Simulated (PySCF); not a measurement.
Gas-phase reaction: 3 SiO(OH)2 → (H2SiO)3 + 3 O2

Computed with PySCF and rigid-rotor harmonic-oscillator thermochemistry at 1 bar. † marks an energy on the PBE0/def2-TZVP geometry and frequencies; other levels use their own. MP2 and CCSD(T) freeze the core. 6-31G* has spherical d functions here. Open shells (unrestricted): O2 (multiplicity 3); the rest are closed-shell singlets. B3LYP is the form with VWN-RPA correlation. SiO(OH)2, (H2SiO)3: computed as isolated molecules; such fragments, hydroxides, amides, oligomers or adducts are transient or little studied in the gas. MP2 isn't extrapolated to the basis-set limit; its ΔH°(298 K) is 1043.2 kJ in def2-SVP and 1283.1 kJ in def2-TZVPP. CCSD(T) isn't extrapolated to the basis-set limit. The harmonic model lacks anharmonicity and excited electronic states, which grow with temperature; levels with a mode under 35 cm⁻¹ are left out. Internal rotation in SiO(OH)2 is treated as a harmonic vibration of one conformer, which makes the entropy rough. Soft modes under 120 cm⁻¹ make the harmonic entropy rough for (H2SiO)3.

```tsv
level	ΔE electronic, kJ	ΔH°(298 K), kJ	ΔS°(298 K), J/K	ΔG°(1600 K), kJ
B3LYP/6-31G*	958	916	94	776
B3LYP/def2-TZVP†	1150	1103	91	966
CCSD(T)/def2-SVP†	1001	954	91	817
HF/def2-TZVP†	931	884	91	747
MP2/def2-SVP†	1090	1043	91	906
PBE/def2-TZVP†	1137	1090	91	953
PBE0/def2-SVP†	979	932	91	795
r2SCAN/def2-TZVP†	1131	1084	91	947
LDA/def2-TZVP†	1269	1222	91	1085
ωB97X-V/def2-TZVP†	1105	1058	91	921
```
ΔH° is lowest at HF/def2-TZVP† and highest at LDA/def2-TZVP†. No reference value is set beside these.
